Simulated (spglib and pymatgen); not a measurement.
**K3GaS3 in P2₁/c**

Space group P2₁/c (No. 14); a = 7.7550 Å, b = 12.5386 Å, c = 10.1325 Å, α = γ = 90.00°, β = 127.61°

| atom | site | symmetry | x | y | z |
|---|---|---|---|---|---|
| K | 4e | 1 | 0.3407 | 0.4102 | 0.1075 |
| K | 4e | 1 | 0.8634 | 0.3110 | 0.0782 |
| K | 4e | 1 | 0.3804 | 0.1255 | 0.0266 |
| Ga | 4e | 1 | 0.0641 | 0.0601 | 0.1636 |
| S | 4e | 1 | 0.1553 | 0.8932 | 0.1213 |
| S | 4e | 1 | 0.3450 | 0.1762 | 0.3105 |
| S | 4e | 1 | 0.1261 | 0.5463 | 0.2369 |

Q: List all atoms of the conventional cell.

A: 28 atoms, in fractional coordinates:

```tsv
atom	x	y	z
K	0.3407	0.0898	0.6075
K	0.3407	0.4102	0.1075
K	0.6593	0.5898	0.8925
K	0.6593	0.9102	0.3925
K	0.1366	0.6890	0.9218
K	0.1366	0.8110	0.4218
K	0.8634	0.1890	0.5782
K	0.8634	0.3110	0.0782
K	0.3804	0.1255	0.0266
K	0.3804	0.3745	0.5266
K	0.6196	0.6255	0.4734
K	0.6196	0.8745	0.9734
Ga	0.0641	0.0601	0.1636
Ga	0.0641	0.4399	0.6636
Ga	0.9359	0.5601	0.3364
Ga	0.9359	0.9399	0.8364
S	0.1553	0.6068	0.6213
S	0.1553	0.8932	0.1213
S	0.8447	0.1068	0.8787
S	0.8447	0.3932	0.3787
S	0.3450	0.1762	0.3105
S	0.3450	0.3238	0.8105
S	0.6550	0.6762	0.1895
S	0.6550	0.8238	0.6895
S	0.1261	0.5463	0.2369
S	0.1261	0.9537	0.7369
S	0.8739	0.0463	0.2631
S	0.8739	0.4537	0.7631
```

Coordinates from mp-541686 of the Materials Project (computed, not measured). Worked out with spglib and pymatgen to 0.01 Å.
